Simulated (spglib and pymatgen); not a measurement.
Simulated powder pattern, Cu Kα, λ = 1.54184 Å (kinematic, ideal powder, no thermal factors, no anomalous dispersion; the 14 strongest lines at most, above 1 %, up to 2θ = 90°):

```
2θ (°)  I/Imax (%)
------  ----------
28.69           20
31.02           67
34.06           47
34.93           39
35.82           98
39.12          100
41.44           58
41.56           35
41.59           44
45.12           30
46.76           28
48.36           63
54.80           20
75.91           17
```

Which structure gives this pattern?
A. Na2CO3, C2/m (No. 12), a = 8.7848 Å, b = 5.2644 Å, c = 5.9217 Å, α = γ = 90.00°, β = 103.20°
B. NaFeO2, R-3m, hexagonal axes (No. 166), a = b = 3.0180 Å, c = 16.0112 Å, α = β = 90.00°, γ = 120.00°
C. Na3BrO, Pm-3m (No. 221), a = b = c = 4.5331 Å, α = β = γ = 90.00°
D. NaCO3, R-3c, hexagonal axes (No. 167), a = b = 5.0452 Å, c = 16.8473 Å, α = β = 90.00°, γ = 120.00°

A, Na2CO3, C2/m (No. 12), a = 8.7848 Å, b = 5.2644 Å, c = 5.9217 Å, α = γ = 90.00°, β = 103.20°

Other candidates: Na3BrO, DFT-relaxed, Materials Project mp-985586; NaCO3, DFT-relaxed, Materials Project mp-1120755; NaFeO2, DFT-relaxed, Materials Project mp-19359.

Coordinates from mp-3070 of the Materials Project (computed, not measured). Worked out with spglib and pymatgen to 0.01 Å.
